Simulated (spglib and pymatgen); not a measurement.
An unreduced description of a crystal follows.

```yaml
crystal:
  lattice:
    - [-4.57036, 7.96195, 0.00000]
    - [2.89131, 11.63555, 7.03511]
    - [0.64907, 7.96195, 0.00000]
  atoms:
    - { symbol: Cu, position: [0.37522, 0.49121, 0.11668] }
    - { symbol: O, position: [0.82902, 0.20401, 0.68768] }
    - { symbol: O, position: [0.64672, 0.73551, 0.41408] }
    - { symbol: O, position: [0.92142, 0.77841, 0.54568] }
    - { symbol: O, position: [0.62422, 0.33271, 0.09918] }
    - { symbol: O, position: [0.55042, 0.89891, 0.61138] }
    - { symbol: O, position: [0.10372, 0.24691, 0.81928] }
    - { symbol: O, position: [0.12492, 0.88201, 0.53728] }
    - { symbol: O, position: [0.12622, 0.64971, 0.13418] }
    - { symbol: O, position: [0.51272, 0.75081, 0.13108] }
    - { symbol: O, position: [0.51652, 0.55721, 0.16188] }
    - { symbol: O, position: [0.62552, 0.10041, 0.69608] }
    - { symbol: O, position: [0.20002, 0.08351, 0.62198] }
    - { symbol: O, position: [0.23772, 0.23161, 0.10228] }
    - { symbol: O, position: [0.23392, 0.42521, 0.07148] }
    - { symbol: S, position: [0.12342, 0.24101, 0.36678] }
    - { symbol: S, position: [0.62702, 0.74141, 0.86658] }
    - { symbol: Te, position: [0.86342, 0.33571, 0.05558] }
    - { symbol: Te, position: [0.88702, 0.64671, 0.17778] }
    - { symbol: Y, position: [0.30152, 0.00921, 0.92358] }
    - { symbol: Y, position: [0.44892, 0.97321, 0.30978] }
```

Q: What is the symmetry of this crystal? Give space group, standard cell and sites.

A: Triclinic, point group -1, Pearson symbol aP21; the primitive cell holds 21 atoms. Sites, in one of the equivalent choices of origin:

Space group P-1 (No. 2); a = 5.219 Å, b = 7.988 Å, c = 8.247 Å, α = 62.22°, β = 74.22°, γ = 85.34°

| atom | site | symmetry | x | y | z |
|---|---|---|---|---|---|
| Y | 2i | 1 | 0.0737 | 0.2512 | 0.0180 |
| Cu | 1b | -1 | 0.0000 | 0.0000 | 0.5000 |
| Te | 2i | 1 | 0.5118 | 0.2716 | 0.3445 |
| S | 2i | 1 | 0.2518 | 0.7481 | 0.2498 |
| O | 2i | 1 | 0.1375 | 0.5885 | 0.2404 |
| O | 2i | 1 | 0.1413 | 0.7475 | 0.4340 |
| O | 2i | 1 | 0.5462 | 0.7376 | 0.2128 |
| O | 2i | 1 | 0.1752 | 0.9224 | 0.0923 |
| O | 2i | 1 | 0.7497 | 0.4389 | 0.1092 |
| O | 2i | 1 | 0.2715 | 0.1868 | 0.2557 |
| O | 2i | 1 | 0.7510 | 0.0730 | 0.3415 |

Structure: Materials Project mp-1190208, relaxed with DFT. Analysis: spglib and pymatgen, 0.01 Å.
